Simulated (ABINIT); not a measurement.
An input for ABINIT 10.8.3 (LiBr (Fm-3m)):

```
acell 3*1.0 Angstrom
rprim 
  0.000000000000 2.750650000000 2.750650000000
  2.750650000000 0.000000000000 2.750650000000
  2.750650000000 2.750650000000 0.000000000000
ntypat 2
znucl 3 35
natom 2
typat 1 2
xred 
  0.000000000000 0.000000000000 0.000000000000
  0.500000000000 0.500000000000 0.500000000000
pp_dirpath "pseudos"
pseudos "Li.upf, Br.upf"
ecut 33
ngkpt 6 6 6
nshiftk 1
shiftk 0 0 0
kptopt 1
chksymbreak 0
istwfk *1
occopt 1
irdwfk 1
optdriver 4
nband 256
gwcalctyp 0
ecutsigx 33
symsigma 1
nkptgw 1
kptgw 
  0.0000000000 0.0000000000 0.0000000000
bdgw 
  3 9
ecuteps 9.8
irdscr 1
ppmodel 1
indata_prefix "in"
outdata_prefix "out"
tmpdata_prefix "tmp"
```

```sh
OMP_NUM_THREADS=1 mpirun -n 8 abinit run.abi > log
```

Question: Estimate wall time and host memory on 8 MPI ranks of Intel Xeon Platinum 8488C (Sapphire Rapids), shared host.

It took 25 s; on shared hardware allow 13 s to 51 s. Peak host memory was 4.0 GiB.

[Paths, hosts, dates, memory and timing lines, banners, echoed tables and standing remarks are left out of the program output.]

[Logs are printed without paths, hosts, clocks, repeated set-up lines and the standing remarks that a program may print on its own settings, such as how far it seeks lower states.]

[Runs of the session that timed out or met a known fault of the program may be left out.]

[Hosts, paths, dates, database ids (printed as entryN), source tags and the programs' standing remarks are cut or masked in the printed files.]

[G0W0 gaps are taken among the corrected bands and points alone; a level outside them can change the order at an edge.]

[Where the unnamed code stands beside ABINIT at settings called matched, ABINIT's density can come from a denser mesh and the files from another edition; pairs whose starting gaps differed by over 0.03 eV were left out, so agreement reads better than it is.]
